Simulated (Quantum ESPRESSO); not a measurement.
# Habitual settings against a tight run: Mg3Zn (P1, 4 atoms in the cell)

Self-consistent single point.

```yaml
crystal:
  lattice:
    - [4.27552, 0.00000, 0.00000]
    - [0.00000, 4.27552, 0.00000]
    - [0.00000, 0.00000, 4.27552]
  atoms:
    - { symbol: Mg, position: [0.51267, 0.48782, 0.00709] }
    - { symbol: Mg, position: [0.99791, 0.49893, 0.49263] }
    - { symbol: Mg, position: [0.48511, 0.01111, 0.50751] }
    - { symbol: Zn, position: [0.00432, 0.00214, 0.99277] }
```

Method of the run: LDA (PZ), GBRV 1.5 ultrasoft (LDA) pseudopotentials (plane waves; Quantum ESPRESSO).

Base settings: ecutwfc = 50 Ry; ecutrho = 250 Ry; occupations = smearing; smearing = gaussian; degauss = 0.000734986 Ry; potentials = {Mg: mg_lda_v1.4.uspp.F.UPF, Zn: zn_lda_v1.uspp.F.UPF}; K_POINTS = automatic 4 4 4 0 0 0; conv_thr = 1e-10 Ry; mixing_beta = 0.3.

Tight run (finer mesh or higher cutoff; not a proven limit): ecutwfc: 50 Ry → 70 Ry; ecutrho: 250 Ry → 350 Ry; conv_thr: 1e-10 Ry → 7.3e-11 Ry; K_POINTS: automatic 4 4 4 0 0 0 → automatic 6 6 6 0 0 0. It gave Fermi level (on the code's own zero) 7.13 eV; pressure -1.41 GPa; largest force (vector length) 0.364 eV/Å.

Quick runs, as changes from the base:
- A: the base itself
- B: ecutwfc: 50 Ry → 40 Ry; ecutrho: 250 Ry → 200 Ry; smearing: gaussian → methfessel-paxton; degauss: 0.000734986 Ry → 0.0099958 Ry; conv_thr: 1e-10 Ry → 7.3e-06 Ry; K_POINTS: automatic 4 4 4 0 0 0 → automatic 6 6 6 0 0 0
- C: ecutwfc: 50 Ry → 30 Ry; ecutrho: 250 Ry → 150 Ry; smearing: gaussian → marzari-vanderbilt; degauss: 0.000734986 Ry → 0.0099958 Ry; K_POINTS: automatic 4 4 4 0 0 0 → automatic 6 6 6 0 0 0
- D: ecutwfc: 50 Ry → 30 Ry; ecutrho: 250 Ry → 150 Ry; smearing: gaussian → methfessel-paxton; degauss: 0.000734986 Ry → 0.019992 Ry; conv_thr: 1e-10 Ry → 7.3e-05 Ry; K_POINTS: automatic 4 4 4 0 0 0 → automatic 1 1 1 0 0 0
- E: ecutwfc: 50 Ry → 40 Ry; ecutrho: 250 Ry → 200 Ry; smearing: gaussian → fermi-dirac; degauss: 0.000734986 Ry → 0.0147 Ry; conv_thr: 1e-10 Ry → 7.3e-06 Ry; K_POINTS: automatic 4 4 4 0 0 0 → automatic 2 2 2 0 0 0
- F: ecutwfc: 50 Ry → 30 Ry; ecutrho: 250 Ry → 150 Ry; smearing: gaussian → fermi-dirac; degauss: 0.000734986 Ry → 0.0147 Ry; K_POINTS: automatic 4 4 4 0 0 0 → automatic 3 3 3 0 0 0

Energies are extrapolated to zero smearing width, which holds to low order in the width alone (under cold and Methfessel-Paxton smearing the free energy itself is taken).

Dashes: pressure of B, D, E, not trusted under this conv_thr with d or f elements; time of D, E, F, under 30 s.

The count of work is k-points × plane waves × bands × iterations; it is no time. Core times come from one kind of shared machine and are given to one figure; runs under 30 s give none.

The starting cell comes from a database of computed structures (which also holds hypothetical and non-ambient phases and stackings), without a prior relaxation at this level. Its atoms were displaced at random from the sites of space group no. 221. Without a gap this mesh is coarse (it stands for a supercell whose shortest vector is 17 Å).

| run | energy less tight (meV/atom) | pressure less tight (GPa) | largest miss in a force vector (eV/Å) | count of work / tight | core time / tight (rough) |
|---|---|---|---|---|---|
| A | -11.7 | 0.00 | 0.019 | 0.22 | 0.3 |
| B | 11.9 | – | 0.009 | 0.28 | 0.4 |
| C | 296.8 | -21.11 | 0.010 | 0.28 | 0.3 |
| D | 2183.9 | – | 0.134 | 0.0016 | – |
| E | -43.4 | – | 0.069 | 0.020 | – |
| F | 325.6 | -21.02 | 0.049 | 0.035 | – |

Among the runs at the tight run's level, the energy misses run from 11.7 to 2183.9 meV/atom.
